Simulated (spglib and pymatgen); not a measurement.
```
Nd2Tl
1.0
    5.56792     0.00000     0.00000
   -2.78396     4.82196     0.00000
    0.00000     0.00000     6.91424
Nd Tl
4 2
Direct
  0.00000   0.00000   0.00000
  0.00000   0.00000   0.50000
  0.33333   0.66667   0.75000
  0.66667   0.33333   0.25000
  0.33333   0.66667   0.25000
  0.66667   0.33333   0.75000
```

Problem. Give the reciprocal lattice vectors (with 2π) and the volume of the Brillouin zone.

Solution. rows in 1/Å:
```
1.1285  0.6515  0.0000
0.0000  1.3030  0.0000
0.0000  0.0000  0.9087
```

Zone volume 1.336 Å⁻³.

Problem. Reduce the Γ-centred 7×7×5 Monkhorst–Pack mesh by symmetry and time reversal: how many points are left?

Solution. 24 of 245.

The structure is the DFT-relaxed one (GGA, GGA+U or r2SCAN) of Materials Project entry mp-2816. By spglib and pymatgen, symprec 0.01 Å.
